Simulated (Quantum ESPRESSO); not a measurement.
# Habitual settings against a tight run: LiIn3 (P1, 4 atoms in the cell)

Self-consistent single point.

```yaml
crystal:
  lattice:
    - [4.49285, 0.00000, 0.00000]
    - [0.00000, 4.49285, 0.00000]
    - [0.00000, 0.00000, 4.49285]
  atoms:
    - { symbol: Li, position: [0.49506, 0.50602, 0.49546] }
    - { symbol: In, position: [0.50826, 0.01695, 0.99471] }
    - { symbol: In, position: [0.01027, 0.50485, 0.01325] }
    - { symbol: In, position: [0.98641, 0.97218, 0.49657] }
```

Method: PBEsol, GBRV 1.5 ultrasoft (PBESOL) pseudopotentials (plane waves; Quantum ESPRESSO).

Base settings: ecutwfc = 40 Ry; ecutrho = 200 Ry; occupations = smearing; smearing = fermi-dirac; degauss = 0.0073499 Ry; potentials = {Li: li_pbesol_v1.4.uspp.F.UPF, In: in_pbesol_v1.4.uspp.F.UPF}; K_POINTS = automatic 5 5 5 0 0 0; conv_thr = 1e-11 Ry.

Tight run (finer mesh or higher cutoff; not a proven limit): ecutwfc: 40 Ry → 56 Ry; ecutrho: 200 Ry → 280 Ry; conv_thr: 1e-11 Ry → 7.3e-11 Ry; K_POINTS: automatic 5 5 5 0 0 0 → automatic 7 7 7 0 0 0. It gave Fermi level (on the code's own zero) 9.22 eV; pressure -0.51 GPa; largest force (vector length) 0.356 eV/Å.

Quick runs, as changes from the base:
- A: the base itself
- B: ecutwfc: 40 Ry → 20 Ry; ecutrho: 200 Ry → 100 Ry; conv_thr: 1e-11 Ry → 7.3e-06 Ry; K_POINTS: automatic 5 5 5 0 0 0 → automatic 2 2 2 1 1 1
- C: K_POINTS: automatic 5 5 5 0 0 0 → automatic 4 4 4 0 0 0
- D: ecutwfc: 40 Ry → 24 Ry; ecutrho: 200 Ry → 120 Ry; smearing: fermi-dirac → marzari-vanderbilt; degauss: 0.0073499 Ry → 0.019992 Ry; K_POINTS: automatic 5 5 5 0 0 0 → automatic 1 1 1 1 1 1
- E: ecutwfc: 40 Ry → 24 Ry; ecutrho: 200 Ry → 120 Ry; K_POINTS: automatic 5 5 5 0 0 0 → automatic 3 3 3 0 0 0

Energies are extrapolated to zero smearing width, which holds to low order in the width alone (under cold and Methfessel-Paxton smearing the free energy itself is taken).

Dashes: time of B, D, E, under 30 s.

The count of work is k-points × plane waves × bands × iterations; it is no time. Core times come from one kind of shared machine and are given to one figure; runs under 30 s give none.

The starting cell comes from a database of computed structures (which also holds hypothetical and non-ambient phases and stackings), without a prior relaxation at this level. Its atoms were displaced at random from the sites of space group no. 221.

| run | energy less tight (meV/atom) | pressure less tight (GPa) | largest miss in a force vector (eV/Å) | count of work / tight | core time / tight (rough) |
|---|---|---|---|---|---|
| A | 74.7 | -0.60 | 0.027 | 0.22 | 0.2 |
| B | 8722.3 | -284.23 | 0.385 | 0.0029 | – |
| C | 64.0 | -0.02 | 0.055 | 0.14 | 0.10 |
| D | 2248.8 | -80.91 | 1.154 | 0.0027 | – |
| E | 2003.5 | -88.63 | 0.036 | 0.023 | – |

Among the runs at the tight run's level, the energy misses run from 64.0 to 8722.3 meV/atom.

Left out of this page: 1 run of the series outside the window shown, repeating another row's setting, or not comparable.
